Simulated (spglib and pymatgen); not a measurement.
# Rb₂CrAgF₆ in Fm-3m

Space group Fm-3m (No. 225); a = b = c = 8.778 Å, α = β = γ = 90.00°

```csv
atom,site,symmetry,x,y,z
Rb,8c,-43m,0.2500,0.2500,0.2500
Cr,4a,m-3m,0.0000,0.0000,0.0000
Ag,4b,m-3m,0.5000,0.5000,0.5000
F,24e,4m.m,0.0000,0.0000,0.2214
```

Question: List all atoms of the conventional cell.

Answer: 40 atoms, in fractional coordinates:

| atom | x | y | z |
|---|---|---|---|
| Rb | 0.2500 | 0.2500 | 0.2500 |
| Rb | 0.2500 | 0.2500 | 0.7500 |
| Rb | 0.2500 | 0.7500 | 0.2500 |
| Rb | 0.2500 | 0.7500 | 0.7500 |
| Rb | 0.7500 | 0.2500 | 0.2500 |
| Rb | 0.7500 | 0.2500 | 0.7500 |
| Rb | 0.7500 | 0.7500 | 0.2500 |
| Rb | 0.7500 | 0.7500 | 0.7500 |
| Cr | 0.0000 | 0.0000 | 0.0000 |
| Cr | 0.0000 | 0.5000 | 0.5000 |
| Cr | 0.5000 | 0.0000 | 0.5000 |
| Cr | 0.5000 | 0.5000 | 0.0000 |
| Ag | 0.0000 | 0.0000 | 0.5000 |
| Ag | 0.0000 | 0.5000 | 0.0000 |
| Ag | 0.5000 | 0.0000 | 0.0000 |
| Ag | 0.5000 | 0.5000 | 0.5000 |
| F | 0.0000 | 0.0000 | 0.2214 |
| F | 0.0000 | 0.0000 | 0.7786 |
| F | 0.0000 | 0.2214 | 0.0000 |
| F | 0.0000 | 0.2786 | 0.5000 |
| F | 0.0000 | 0.5000 | 0.2786 |
| F | 0.0000 | 0.5000 | 0.7214 |
| F | 0.0000 | 0.7214 | 0.5000 |
| F | 0.0000 | 0.7786 | 0.0000 |
| F | 0.2214 | 0.0000 | 0.0000 |
| F | 0.2214 | 0.5000 | 0.5000 |
| F | 0.2786 | 0.0000 | 0.5000 |
| F | 0.2786 | 0.5000 | 0.0000 |
| F | 0.5000 | 0.0000 | 0.2786 |
| F | 0.5000 | 0.0000 | 0.7214 |
| F | 0.5000 | 0.2214 | 0.5000 |
| F | 0.5000 | 0.2786 | 0.0000 |
| F | 0.5000 | 0.5000 | 0.2214 |
| F | 0.5000 | 0.5000 | 0.7786 |
| F | 0.5000 | 0.7214 | 0.0000 |
| F | 0.5000 | 0.7786 | 0.5000 |
| F | 0.7214 | 0.0000 | 0.5000 |
| F | 0.7214 | 0.5000 | 0.0000 |
| F | 0.7786 | 0.0000 | 0.0000 |
| F | 0.7786 | 0.5000 | 0.5000 |

Structure: Materials Project mp-1110610, relaxed with DFT. Analysis: spglib and pymatgen, 0.01 Å.
